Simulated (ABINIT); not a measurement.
ABINIT 10.0.3, DFT, PBE, plane waves, JTH v2.0 PBE PAW: CdF2, atoms displaced (from the phase in space group 225, mp-241), 3 atoms. Basis and mesh were picked for this test and aren't claimed converged.

| Item | Result |
|---|---|
| cell | 3.82, 3.82, 3.82 Å; 60, 60, 60° |
| distance to the nearest atom | 2.31 to 2.31 Å |
| task | scf |
| ecut | 17.5 Ha |
| pawecutdg | 35 Ha |
| nband | 16 |
| k mesh (ngkpt) | 6×6×6 |
| shiftk | 0×0×0 |
| nstep | 100 |
| tolvrs | 1e-09 |
| occopt | 7 |
| tsmear | 0.002 Ha |
| diemac | 12 |
| prtwf | 0 |
| prtden | 0 |
| iscf | 17 (default) |
| npulayit | 7 (default) |
| diemix | 0.7 (default) |
| dielng | 1.07748 (default) |
| kptopt | 1 (default) |
| k-points after symmetry | 112 |
| bands | 16 |
| symmetry operations | 1 |

Settings of this run: paral_kgb = 1, np_spkpt = 2, npband = 1, npfft = 1, bandpp = 16, wfoptalg = 114, nline = 1, istwfk = set by the k-point, nbdbuf = 0, nnsclo = 0, rmm_diis = 0; 2 ranks.

```tsv
iteration	deltaE (Ha)	residm	nres2
1	-9.323E+01	9.256E-02	1.178E+02
2	-3.548E+00	8.613E-02	1.965E+02
3	2.420E-01	4.737E-02	7.014E+01
4	1.269E-01	1.727E-02	1.181E+01
5	-1.654E-03	3.374E-03	1.131E+01
6	2.285E-02	2.799E-03	1.774E+00
7	1.322E-03	2.864E-03	3.127E-02
8	-1.516E-03	1.356E-03	5.719E-02
9	-9.799E-04	1.430E-03	3.007E-02
10	-7.107E-04	1.129E-03	9.809E-02
11	-1.508E-03	1.484E-03	2.487E-02
12	-9.796E-04	6.115E-04	7.729E-02
13	-6.427E-04	6.543E-04	7.629E-02
14	-1.303E-03	3.277E-04	6.001E-02
…	…	…	…
51	-4.315E-07	2.520E-05	1.914E-05
52	-4.087E-07	3.009E-05	1.949E-06
53	-2.661E-07	2.861E-05	4.457E-07
54	-1.619E-07	2.250E-05	5.584E-08
55	-1.312E-07	2.402E-05	8.388E-08
56	-1.055E-07	2.674E-05	1.007E-07
57	-1.004E-07	2.197E-05	1.021E-07
58	-8.814E-08	2.492E-05	1.277E-07
…	…	…	…
93	-8.806E-10	1.114E-05	5.624E-07
94	-5.611E-10	1.069E-05	6.840E-07
95	-4.192E-10	1.040E-05	8.320E-07
96	-3.582E-10	1.162E-05	1.001E-06
97	-3.911E-10	9.566E-06	1.063E-06
98	-1.476E-10	1.034E-05	1.153E-06
99	-9.930E-10	9.483E-06	1.033E-06
100	-1.698E-09	7.410E-06	6.758E-07
```

It was not converged within nstep = 100 iterations.

Task: What should be changed so that self-consistency is reached?

Result: Several could match; the one computed here: nline = 4 (default) (11 SCF iterations) or nline = 8 (11 SCF iterations) or nline = 6 (11 SCF iterations) or nline = 3 (12 SCF iterations), all else kept. The other changes of this size gave: nline = 2 (15). Counts are of single runs.
